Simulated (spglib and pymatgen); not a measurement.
La₂CuSi₃: a form to analyse

A powder of La2CuSi3 is hexagonal.

Simulated powder pattern, Ag Kα, λ = 0.560885 Å (kinematic, ideal powder, no thermal factors, no anomalous dispersion; the 18 strongest lines at most, above 1 %, up to 2θ = 30°):

```tsv
2θ (°)	I/Imax (%)
3.70	3.6
7.39	4.6
8.99	29
11.65	100
14.82	13
15.61	34
17.29	3.8
17.36	11
18.04	4.8
19.52	24
21.59	27
23.43	4.5
23.94	4.3
24.10	13
25.09	23
27.21	6.5
28.28	5.1
28.84	7.2
```

Index the lines and give the lattice centring and cell parameters.

Centring P, a = 4.1303 Å, b = 4.1303 Å, c = 8.6984 Å, α = 90.00°, β = 90.00°, γ = 120.00°. Lines: 3.70° (0001), 7.39° (0002), 8.99° (1 0 -1 0), 11.65° (1 0 -1 2), 14.82° (0004), 15.61° (1 1 -2 0), 17.29° (1 1 -2 2), 17.36° (1 0 -1 4), 18.04° (2 0 -2 0), 19.52° (2 0 -2 2), 21.59° (1 1 -2 4), 23.43° (2 0 -2 4), 23.94° (2 1 -3 0), 24.10° (1 0 -1 6), 25.09° (2 1 -3 2), 27.21° (3 0 -3 0), 28.28° (2 1 -3 4), 28.84° (2 0 -2 6). The structure behind the pattern has space group P-6m2 (No. 187); the lines alone need not fix it.

Coordinates from mp-1223228 of the Materials Project (computed, not measured). By spglib and pymatgen, symprec 0.01 Å.
